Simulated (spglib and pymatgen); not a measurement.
ErS: cubic, a = 5.4372 Å, b = 5.4372 Å, c = 5.4372 Å, α = 90.00°, β = 90.00°, γ = 90.00°.

**Question.** Give the spacings of the planes (2 1 -2) and (0 -1 1) and the angle between them.

**Answer.** d(2 1 -2) = 1.812 Å, d(0 -1 1) = 3.845 Å, angle between normals 135.0°; both lie in the zone [-1 -2 -2].

**Question.** Give the spacings of the planes (230) and (131) and the angle between them.

**Answer.** d(230) = 1.508 Å, d(131) = 1.639 Å, angle between normals 23.1°; both lie in the zone [3 -2 3].

**Question.** Compute d for (310) and (311) and their interplanar angle.

**Answer.** d(310) = 1.719 Å, d(311) = 1.639 Å, angle between normals 17.5°; both lie in the zone [1 -3 0].

Coordinates from mp-1623 of the Materials Project (computed, not measured). By spglib and pymatgen, symprec 0.01 Å.
